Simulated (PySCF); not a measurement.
AlH₂, SMILES [AlH2], multiplicity 2.

Geometry optimised at ωB97X-D3(BJ)/def2-TZVPD. The spin state was assumed, not searched. The isomer is the one that the SMILES or the coordinates give; other isomers of the formula were not compared.

Two levels are set side by side: PBE/def2-TZVPD (PySCF) and ωB97X/def2-TZVPD (PySCF). Same geometry, gas phase. Differences are taken from unrounded values.

| quantity | ωB97X | PBE | PBE minus ωB97X |
|---|---|---|---|
| α-spin orbital gap (eV) | 7.65 | 1.77 | -5.88 |
| β-spin orbital gap (eV) | 9.72 | 4.14 | -5.58 |
| dipole moment (D) | 0.38 | 0.40 | 0.02 |
| mean polarisability (bohr³) | 42.8 | 44.5 | 1.7 |

PBE's more diffuse valence density responds more strongly to a field. Differences between two approximate levels are no errors against the true value.

Rough cost on one machine, each run with all the roots and properties that it gave: ωB97X against PBE within a factor of 2.
